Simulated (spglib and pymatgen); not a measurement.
```yaml
crystal:
  lattice:
    - [5.60954, 0.00000, 0.00000]
    - [0.00000, 7.83722, 0.00000]
    - [0.00000, 0.00000, 5.50864]
  atoms:
    - { symbol: Pr, position: [0.95365, 0.75000, 0.01159] }
    - { symbol: Pr, position: [0.04635, 0.25000, 0.98841] }
    - { symbol: Pr, position: [0.54635, 0.25000, 0.51159] }
    - { symbol: Pr, position: [0.45365, 0.75000, 0.48841] }
    - { symbol: Ga, position: [0.00000, 0.50000, 0.50000] }
    - { symbol: Ga, position: [0.50000, 0.50000, 0.00000] }
    - { symbol: Ga, position: [0.50000, 0.00000, 0.00000] }
    - { symbol: Ga, position: [0.00000, 0.00000, 0.50000] }
    - { symbol: O, position: [0.28945, 0.45563, 0.71196] }
    - { symbol: O, position: [0.71055, 0.54437, 0.28804] }
    - { symbol: O, position: [0.21055, 0.54437, 0.21196] }
    - { symbol: O, position: [0.78945, 0.45563, 0.78804] }
    - { symbol: O, position: [0.78945, 0.04437, 0.78804] }
    - { symbol: O, position: [0.21055, 0.95563, 0.21196] }
    - { symbol: O, position: [0.71055, 0.95563, 0.28804] }
    - { symbol: O, position: [0.28945, 0.04437, 0.71196] }
    - { symbol: O, position: [0.48048, 0.25000, 0.08243] }
    - { symbol: O, position: [0.51952, 0.75000, 0.91757] }
    - { symbol: O, position: [0.01952, 0.75000, 0.58243] }
    - { symbol: O, position: [0.98048, 0.25000, 0.41757] }
```

Task: Compute the reciprocal basis b1, b2, b3 (a_i·b_j = 2π δ_ij).

Result: rows in 1/Å:
```
1.1201  0.0000  0.0000
0.0000  0.8017  0.0000
0.0000  0.0000  1.1406
```

Zone volume 1.024 Å⁻³.

Task: Reduce the Γ-centred 8×6×8 Monkhorst–Pack mesh by symmetry and time reversal: how many points are left?

Result: 100 of 384.

The structure is the DFT-relaxed one (GGA, GGA+U or r2SCAN) of Materials Project entry mp-4535. Analysis: spglib and pymatgen, 0.01 Å.
